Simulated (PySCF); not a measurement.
Gas-phase reaction: 2 GeH₂Cl₂ + 3 F₂ ⇌ 2 GeF₃ + 2 H₂ + 2 Cl₂

Energies from PySCF, thermal terms from the rigid-rotor harmonic-oscillator model, ideal gas at 1 bar. † marks an energy on the PBE0/def2-TZVP geometry and frequencies; other levels use their own. MP2 and CCSD(T) freeze the core. Open shells (unrestricted): GeF₃ (multiplicity 2); the rest are closed-shell singlets. Ge: all electrons, no relativistic terms. GeF₃: computed as isolated molecules; such fragments, hydroxides, amides, oligomers or adducts are transient or little studied in the gas. MP2 isn't extrapolated to the basis-set limit. CCSD(T) isn't extrapolated to the basis-set limit.

```tsv
level	ΔH°(298 K), kJ
BLYP/def2-TZVP†	(withheld)
CCSD(T)/def2-TZVPP†	(withheld)
MP2/def2-SVP†	-1032
PBE/def2-SVP	-933
PBE0/def2-TZVP	-1034
ωB97M-V/def2-TZVP†	(withheld)
```

Q: Fill in the missing entries.

A: 
- BLYP/def2-TZVP†, ΔH°(298 K), kJ: -1061
- CCSD(T)/def2-TZVPP†, ΔH°(298 K), kJ: -1028
- ωB97M-V/def2-TZVP†, ΔH°(298 K), kJ: -1053
